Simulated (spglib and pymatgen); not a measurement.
Simulated powder pattern, Fe Kα, λ = 1.93735 Å (kinematic, ideal powder, no thermal factors, no anomalous dispersion; the 14 strongest lines at most, above 1 %, up to 2θ = 90°):

| 2θ (°) | I/Imax (%) |
|---|---|
| 20.37 | 20 |
| 28.58 | 49 |
| 38.04 | 17 |
| 41.14 | 75 |
| 43.52 | 100 |
| 54.89 | 84 |
| 57.49 | 76 |
| 59.80 | 40 |
| 63.04 | 12 |
| 70.83 | 31 |
| 77.01 | 8.1 |
| 81.35 | 27 |
| 85.51 | 31 |
| 89.29 | 5.6 |

Problem. Pick the candidate that matches the pattern.
A. Ca(MnGe)2, I4/mmm (No. 139), a = b = 4.2037 Å, c = 10.9567 Å, α = β = γ = 90.00°
B. CaMnF6, R-3, hexagonal axes (No. 148), a = b = 5.2412 Å, c = 14.0231 Å, α = β = 90.00°, γ = 120.00°
C. Pr(MnGe)2, I4/mmm (No. 139), a = b = 4.1966 Å, c = 11.1248 Å, α = β = γ = 90.00°
D. Dy(MnGe)2, I4/mmm (No. 139), a = b = 4.0704 Å, c = 10.9661 Å, α = β = γ = 90.00°

Solution. A, Ca(MnGe)2, I4/mmm (No. 139), a = b = 4.2037 Å, c = 10.9567 Å, α = β = γ = 90.00°

Other candidates: Dy(MnGe)2, DFT-relaxed, Materials Project mp-21000; CaMnF6, DFT-relaxed, Materials Project mp-1387972; Pr(MnGe)2, DFT-relaxed, Materials Project mp-20542.

Coordinates from mp-19824 of the Materials Project (computed, not measured). Analysis: spglib and pymatgen, 0.01 Å.
